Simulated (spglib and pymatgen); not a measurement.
Total pair distribution g(r) of the ideal crystal, all pairs weighted alike, broadened by a Gaussian of σ = 0.08 Å:

```
r (Å)  g(r)
-----  ----
2.9    0.00
3.0    0.05
3.1    0.76
3.2    3.27
3.3    5.21
3.4    3.88
3.5    1.39
3.6    0.19
3.7    0.03
3.8    0.48
3.9    2.06
4.0    2.08
4.1    0.52
4.2    0.07
4.3    0.34
4.4    0.70
4.5    0.46
4.6    1.41
4.7    2.49
4.8    1.66
4.9    2.51
5.0    1.92
5.1    0.36
5.2    0.20
5.3    0.82
5.4    0.92
5.5    0.58
5.6    0.24
5.7    0.03
5.8    0.00
5.9    0.00
6.0    0.00
```

### Question
Pick the candidate that matches the pair distribution.
A) Bi, C2/m (No. 12), a = 6.9772 Å, b = 6.2652 Å, c = 3.3589 Å, α = γ = 90.00°, β = 112.04°
B) Bi, P2₁/m (No. 11), a = 4.6562 Å, b = 4.6586 Å, c = 6.4567 Å, α = γ = 90.00°, β = 90.53°
C) Bi, P2₁/m (No. 11), a = 4.6133 Å, b = 4.5776 Å, c = 6.8121 Å, α = γ = 90.00°, β = 102.82°
D) Bi, P2₁/m (No. 11), a = 4.7320 Å, b = 4.6108 Å, c = 6.5014 Å, α = γ = 90.00°, β = 90.87°

### Answer
A, Bi, C2/m (No. 12), a = 6.9772 Å, b = 6.2652 Å, c = 3.3589 Å, α = γ = 90.00°, β = 112.04°

Other candidates: Bi, DFT-relaxed, Materials Project mp-1067758; Bi, DFT-relaxed, Materials Project mp-1182070; Bi, DFT-relaxed, Materials Project mp-567379.

The structure is the DFT-relaxed one (GGA, GGA+U or r2SCAN) of Materials Project entry mp-23157. Analysis: spglib and pymatgen, 0.01 Å.
